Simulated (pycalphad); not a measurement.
# Phase fractions of Al-1.783Zn-19.86Sn (wt.%)

Source of the numbers: pycalphad with the COST 507 light-alloy database (1999); pressure 1 atm. The data set is of 1999 and partly superseded. Amounts are mole fractions of atoms.

```
T (K)  LIQUID  FCC_A1  BCT_A5
-----  ------  ------  ------
920     1.000       -       -
880     0.460   0.540       -
840     0.115   0.885       -
800     0.084   0.916       -
760     0.073   0.927       -
720     0.066   0.934       -
680     0.063   0.937       -
640     0.060   0.940       -
600     0.059   0.941       -
560     0.057   0.943       -
520     0.057   0.943       -
480         -   0.946   0.054
440         -   0.946   0.054
400         -   0.946   0.054
360         -   0.946   0.054
```

FCC_A1 is fcc; BCT_A5 is bct (Sn).
